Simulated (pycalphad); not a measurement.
Phase fractions of Cr-5.181Cu (wt.%)

Computed with pycalphad from the COST 507 light-alloy database (1999), at 1 atm. These are 1990s assessments: newer ones move some temperatures and phases. Phase fractions are per mole of atoms. Diffusion is slow at the low end, where real alloys seldom reach equilibrium.

| T (°C) | LIQUID | BCC_A2 | FCC_A1 |
|---|---|---|---|
| 1877 | 1.000 | - | - |
| 1777 | 0.444 | 0.556 | - |
| 1677 | 0.169 | 0.831 | - |
| 1577 | 0.086 | 0.914 | - |
| 1477 | 0.053 | 0.947 | - |
| 1377 | 0.047 | 0.953 | - |
| 1277 | 0.045 | 0.955 | - |
| 1177 | 0.044 | 0.956 | - |
| 1077 | 0.044 | 0.956 | - |
| 977 | - | 0.957 | 0.043 |
| 877 | - | 0.957 | 0.043 |
| 777 | - | 0.957 | 0.043 |
| 677 | - | 0.957 | 0.043 |
| 577 | - | 0.957 | 0.043 |
| 477 | - | 0.957 | 0.043 |
| 377 | - | 0.957 | 0.043 |
| 277 | - | 0.957 | 0.043 |

FCC_A1 is fcc; BCC_A2 is bcc.
